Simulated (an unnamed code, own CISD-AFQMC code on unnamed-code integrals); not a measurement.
C2H2, SMILES `[C]=C` (charge 0, multiplicity 1).

Z-matrix (Å, degrees):
```
C
C 1 1.2908
H 1 1.0873 2 120.57
H 1 1.0875 3 119.08 2 -180.00
```
Charge 0, spin multiplicity 1.

Frozen-core energies in cc-pVTZ from the unnamed code at a geometry from B3LYP-D3(BJ)/def2-TZVP; the HF reference has <S^2> = 0.00 (restricted, and unstable towards unrestricted orbitals) and the T1 diagnostic is 0.017.

| level | energy (Ha) |
|---|---|
| HF | -76.79393 |
| MP2 | -77.07596 |
| CCSD | -77.10262 |
| CCSD(T) | -77.11674 |

Task: Estimate the energies of CCSDT, phaseless AFQMC, CISD trial (own CISD-AFQMC code on the unnamed code integrals; ±0.28 mHa) and CCSDT(Q), and give each level's difference from CCSDT(Q).

Result: 
```csv
level,energy (Ha),difference from CCSDT(Q) (mHa)
MP2,-77.07596,42.36
CCSD,-77.10262,15.70
CCSD(T),-77.11674,1.58
CCSDT,-77.11753,0.79
"phaseless AFQMC, CISD trial (own CISD-AFQMC code on the unnamed code integrals; ±0.28 mHa)",-77.11782,0.50
CCSDT(Q),-77.11832,0.00
```
